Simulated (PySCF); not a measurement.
B3LYP has the VWN-RPA correlation part, as in Gaussian. 

# Br$_{3}$Si, SMILES `Br[Si](Br)Br` (charge 0, multiplicity 2)

All values below come from B3LYP-D3(BJ)/def2-TZVP (PySCF 2.14.0).

- highest occupied spin orbital = -6.70 eV
- dipole moment = 0.50 D
- total energy = -8012.1853 Ha
- cost = very roughly 7 core-minutes

```xyz
4

Br     2.0860    -0.3374    -0.1785
Si    -0.0010    -0.0003     0.5471
Br    -0.7502     1.9750    -0.1828
Br    -1.3347    -1.6374    -0.1857
```
Charge 0, spin multiplicity 2.
